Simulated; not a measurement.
A run for the program: U-PBE/cc-pVTZ on CHF3 (SMILES FC(F)F), a point of a bond scan (R = 2.944 Å).

Input for the program:
```yaml
crystal:
  periodic: [false, false, false]
  atoms:
    - {symbol: F, position_ang: [1.11385345, -0.58534346, -0.10253967]}
    - {symbol: C, position_ang: [0.00642121, 0.02741019, 0.33826931]}
    - {symbol: F, position_ang: [-1.05857462, -0.68586080, -0.05315646]}
    - {symbol: F, position_ang: [-0.06256475, 1.24010295, -0.22812539]}
    - {symbol: H, position_ang: [0.06210790, 0.26511954, 3.27184223]}
basis:
  gaussian:
    orbitals: cc-pVTZ
hamiltonian:
  xc: {name: PBE}
magnetization: {spin_polarized: true, initial_magnetization: 0}
```

Problem. What total energy does the run end on?

Solution. -337.8766 hartree. Its determinant has ⟨S²⟩ = 0.92, a mixture of spin states.

Problem. How many basis functions does it have, and what does it roughly cost on one machine?

Solution. 134 functions; around 6 core-seconds (rough).
